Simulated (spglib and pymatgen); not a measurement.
Ti6O in P-31c

Space group P-31c (No. 163); a = 5.1053 Å, b = 5.1053 Å, c = 9.4549 Å, α = 90.00°, β = 90.00°, γ = 120.00°

```tsv
atom	site	symmetry	x	y	z
Ti	12i	1	0.3362	0.0044	0.3812
O	2d	3.2	0.6667	0.3333	0.2500
```

Problem. Decompose the zone-centre vibrations into irreducible representations and say which are IR or Raman active.

Solution. Point group -3m, 14 atoms in the primitive cell, 42 modes. Γ = 3A1g + 4A2g + 7Eg + 3A1u + 4A2u + 7Eu. Acoustic: A2u + Eu. IR active: 3A2u + 6Eu. Raman active: 3A1g + 7Eg. Silent: 4A2g + 3A1u. (Labels as in phonopy's character tables, standard setting.)

Coordinates from mp-554098 of the Materials Project (computed, not measured). Analysis: spglib and pymatgen, 0.01 Å.
